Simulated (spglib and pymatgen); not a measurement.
**NaCaLaF₆: a form to analyse**

An unreduced description of a crystal follows.

```yaml
crystal:
  lattice:
    - [6.16832, 0.00000, 3.78777]
    - [3.08416, 5.34192, 3.78777]
    - [-6.16832, 0.00000, 0.00000]
  atoms:
    - { symbol: Ca, position: [0.82636, 0.58493, 0.98159] }
    - { symbol: F, position: [0.29440, 0.61379, 0.72886] }
    - { symbol: F, position: [0.60249, 0.30570, 0.50736] }
    - { symbol: F, position: [0.86992, 0.52938, 0.61093] }
    - { symbol: F, position: [0.17305, 0.22625, 0.38383] }
    - { symbol: F, position: [0.40015, 0.99915, 0.91406] }
    - { symbol: F, position: [0.07290, 0.83529, 0.19927] }
    - { symbol: La, position: [0.64500, 0.25160, 0.13357] }
    - { symbol: Na, position: [0.24003, 0.91826, 0.06193] }
```

Question: Find the space group, the conventional cell and the occupied Wyckoff positions.

Answer: Trigonal, point group 3, Pearson symbol hP9; the primitive cell holds 9 atoms. Sites, in one of the equivalent choices of origin:

Space group P3 (No. 143); a = b = 6.168 Å, c = 3.788 Å, α = β = 90.00°, γ = 120.00°

```csv
atom,site,symmetry,x,y,z
Na,1a,3..,0.0000,0.0000,0.0040
Ca,1b,3..,0.3333,0.6667,0.2570
La,1c,3..,0.6667,0.3333,0.7423
F,3d,1,0.3045,0.3874,0.7539
F,3d,1,0.3889,0.0809,0.2450
```

Structure: Materials Project mp-1246093, relaxed with DFT. Worked out with spglib and pymatgen to 0.01 Å.
